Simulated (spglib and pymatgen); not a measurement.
# AgSbO3 in Fd-3m

```cif
data_Ag16O48Sb16
_chemical_formula_sum 'Ag16 Sb16 O48'
_space_group_name_H-M_alt 'Fd-3m :1'
_space_group_IT_number 227
_space_group_name_Hall 'F 4d 2 3 -1d'
_cell_length_a 10.28145
_cell_length_b 10.28145
_cell_length_c 10.28145
_cell_angle_alpha 90.000
_cell_angle_beta 90.000
_cell_angle_gamma 90.000
loop_
_atom_site_label
_atom_site_type_symbol
_atom_site_symmetry_multiplicity
_atom_site_Wyckoff_symbol
_atom_site_fract_x
_atom_site_fract_y
_atom_site_fract_z
_atom_site_occupancy
Ag1 Ag 16 d 0.62500 0.62500 0.62500 1
Sb1 Sb 16 c 0.12500 0.12500 0.12500 1
O1 O 48 f 0.00000 0.00000 0.19956 1
```

Problem. Decompose the zone-centre vibrations into irreducible representations and say which are IR or Raman active.

Solution. Point group m-3m, 20 atoms in the primitive cell, 60 modes. Γ = A1g + Eg + 2T1g + 3T2g + 3A2u + 3Eu + 7T1u + 4T2u. Acoustic: T1u. IR active: 6T1u. Raman active: A1g + Eg + 3T2g. Silent: 2T1g + 3A2u + 3Eu + 4T2u. (Labels as in phonopy's character tables, standard setting.)

Structure: Materials Project mp-540872, relaxed with DFT. Analysis: spglib and pymatgen, 0.01 Å.
